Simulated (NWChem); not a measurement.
Molecule: C₂H₆BeS₂; SMILES C[S][Be][S]C

```xyz
11

Be     0.4876     0.0007    -0.0110
S      0.5011     1.8191    -0.5639
C     -0.7284     2.5809     0.5625
H     -1.7343     2.1741     0.3951
H     -0.7434     3.6545     0.3323
H     -0.4456     2.4540     1.6157
S      0.5244    -1.8179     0.5401
C     -0.7550    -2.5782    -0.5305
H     -1.7540    -2.1815    -0.3068
H     -0.7496    -3.6543    -0.3117
H     -0.5281    -2.4378    -1.5954
```
Atoms are numbered in this order, from 1.

Program: NWChem. Pople sets run with spherical d functions. STO-3G and 3-21G are far too small for this property and stand as cheap habits. Geometry: optimised at PBE0/def2-SVP. B3LYP is NWChem's, with the RPA form of VWN correlation. Field at 589 nm.

Task: Order these runs by computing time, cheapest first, and give rough ratios: B3LYP/STO-3G; B3LYP/def2-SVPD; B3LYP/def2-SVP.

Result: B3LYP/STO-3G (1), B3LYP/def2-SVP (4), B3LYP/def2-SVPD (10). Ratios are rough, from one shared machine; the cheapest took very roughly 9 core-seconds. What differs between the cheapest and the dearest: isotropic polarisability (bohr³) 43.5 → 91.3; anisotropy (bohr³) 48.5 → 41.3.
